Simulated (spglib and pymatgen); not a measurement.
Tl$_{2}$CoF$_{4}$: one structure

```yaml
crystal:
  lattice:
    - [-2.09394, 2.09394, 7.02482]
    - [2.09394, -2.09394, 7.02482]
    - [2.09394, 2.09394, -7.02482]
  atoms:
    - { symbol: Tl, position: [0.35266, 0.35266, 0.00000] }
    - { symbol: Tl, position: [0.64734, 0.64734, 0.00000] }
    - { symbol: Co, position: [0.00000, 0.00000, 0.00000] }
    - { symbol: F, position: [0.14315, 0.14315, 0.00000] }
    - { symbol: F, position: [0.85685, 0.85685, 0.00000] }
    - { symbol: F, position: [0.50000, 0.00000, 0.50000] }
    - { symbol: F, position: [0.00000, 0.50000, 0.50000] }
```

**Question.** Write the same structure as an XYZ file.

**Answer.** 
```xyz
7
Lattice="-2.0939 2.0939 7.0248 2.0939 -2.0939 7.0248 2.0939 2.0939 -7.0248" Properties=species:S:1:pos:R:3 pbc="T T T"
Tl     0.0000     0.0000     4.9547
Tl     0.0000     0.0000     9.0949
Co     0.0000     0.0000     0.0000
F      0.0000     0.0000     2.0112
F      0.0000     0.0000    12.0384
F      0.0000     2.0939     0.0000
F      2.0939     0.0000     0.0000
```

Structure: Materials Project mp-1206757, relaxed with DFT. Worked out with spglib and pymatgen to 0.01 Å.
